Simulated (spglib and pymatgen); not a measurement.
# Co8RhS8 structure problem

An unreduced description of a crystal follows.

```cif
data_Co8RhS8
_chemical_formula_sum 'Co8 Rh1 S8'
_space_group_name_H-M_alt 'P 1'
_space_group_IT_number 1
_cell_length_a 7.00163
_cell_length_b 7.00163
_cell_length_c 12.12717
_cell_angle_alpha 73.221
_cell_angle_beta 125.264
_cell_angle_gamma 60.000
loop_
_space_group_symop_operation_xyz
  'x, y, z'
loop_
_atom_site_label
_atom_site_type_symbol
_atom_site_fract_x
_atom_site_fract_y
_atom_site_fract_z
_atom_site_occupancy
Co1 Co 0.27599 0.25814 0.58399 1
Co2 Co 0.28631 0.75298 0.08915 1
Co3 Co 0.78115 0.75298 0.08915 1
Co4 Co 0.03373 0.75298 0.83657 1
Co5 Co 0.53889 0.24782 0.34173 1
Co6 Co 0.52857 0.25814 0.83657 1
Co7 Co 0.52857 0.75298 0.83657 1
Co8 Co 0.28631 0.24782 0.08915 1
Rh1 Rh 0.40744 0.75298 0.46286 1
S1 S 0.16326 0.75298 0.21868 1
S2 S 0.65162 0.75298 0.70704 1
S3 S 0.65162 0.26462 0.70704 1
S4 S 0.15744 0.75298 0.71286 1
S5 S 0.13998 0.26462 0.70704 1
S6 S 0.16326 0.24134 0.21868 1
S7 S 0.65744 0.75298 0.21286 1
S8 S 0.67490 0.24134 0.21868 1
```

**Question.** Reduce this cell to its standard setting and name the space group.

**Answer.** Cubic, point group m-3m, Pearson symbol cF68; the primitive cell holds 17 atoms. Sites, in one of the equivalent choices of origin:

Space group Fm-3m (No. 225); a = b = c = 9.9018 Å, α = β = γ = 90.00°

```json
[
 {"atom": "Co", "site": "32f", "symmetry": ".3m", "x": "0.1263", "y": "0.1263", "z": "0.1263"},
 {"atom": "Rh", "site": "4b", "symmetry": "m-3m", "x": "0.5000", "y": "0.5000", "z": "0.5000"},
 {"atom": "S", "site": "8c", "symmetry": "-43m", "x": "0.2500", "y": "0.2500", "z": "0.2500"},
 {"atom": "S", "site": "24e", "symmetry": "4m.m", "x": "0.0000", "y": "0.0000", "z": "0.2558"}
]
```

Structure: Materials Project mp-1188878, relaxed with DFT. (spglib and pymatgen; tolerance 0.01 Å.)
